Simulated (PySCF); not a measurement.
Gas-phase reaction: AlCl + F2 = AlClF2

Method: PySCF energies (xtb for GFN2) plus ideal-gas RRHO corrections (1 bar). Table values come from the NASA 1993 polynomials. After a fit of one offset per element over all species, the range-separated, M06-2X, PBE0/def2-QZVP and CCSD(T)/def2-TZVPP enthalpies, where run, lie to one side of the table for AlCl (-22 kJ/mol): a fault of the table's entry, another state or a shared error of the levels is possible; this was not checked at source. † marks an energy on the PBE0/def2-TZVP geometry and frequencies; other levels use their own. CCSD(T) freezes the core. All species are closed-shell singlets. B3LYP is the form with VWN-RPA correlation. CCSD(T) isn't extrapolated to the basis-set limit; its ΔH°(298 K) is -910.6 kJ in def2-SVP and -937.0 kJ in def2-TZVPP. The harmonic model lacks anharmonicity and excited electronic states, which grow with temperature; levels with a mode under 35 cm⁻¹ are left out. The table's entry may be an old estimate for AlCl, AlClF2 (not checked at source).

| level | ΔH°(298 K), kJ | minus table | ΔG°(600 K), kJ |
|---|---|---|---|
| table | -947.7 | - | -868.2 |
| B3LYP/def2-TZVP† | -917.2 | 30.5 | -838.9 |
| BLYP/def2-TZVP† | -878.8 | 68.9 | -800.5 |
| CCSD(T)/def2-SVP† | -910.6 | 37.1 | -832.2 |
| GFN2-xTB | -950.7 | -3.0 | -874.8 |
| PBE0/def2-QZVP† | -931.5 | 16.2 | -853.2 |
| PBE0/def2-SVP† | -905.6 | 42.1 | -827.2 |
| PBE0/def2-TZVP | -921.9 | 25.8 | -843.6 |
| LDA/def2-TZVP† | -923.2 | 24.5 | -844.9 |
